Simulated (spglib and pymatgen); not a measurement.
Space group I4₁32 (No. 214); a = b = c = 12.073 Å, α = β = γ = 90.00°

| atom | site | symmetry | x | y | z |
|---|---|---|---|---|---|
| Pr | 24g | ..2 | 0.1103 | 0.3603 | 0.1250 |
| Rh | 8a | .32 | 0.1250 | 0.1250 | 0.1250 |
| Br | 24h | ..2 | 0.1178 | 0.1322 | 0.6250 |

Primitive lattice vectors (Å):
```
-6.0367   6.0367   6.0367
 6.0367  -6.0367   6.0367
 6.0367   6.0367  -6.0367
```

Task: Give the reciprocal lattice vectors (with 2π) and the volume of the Brillouin zone.

Result: rows in 1/Å:
```
0.0000  0.5204  0.5204
0.5204  0.0000  0.5204
0.5204  0.5204  0.0000
```

Zone volume 0.2819 Å⁻³.

Task: How many irreducible k-points remain of a Γ-centred 4×4×4 mesh, with time reversal?

Result: 8 of 64.

Coordinates from mp-1209787 of the Materials Project (computed, not measured). (spglib and pymatgen; tolerance 0.01 Å.)
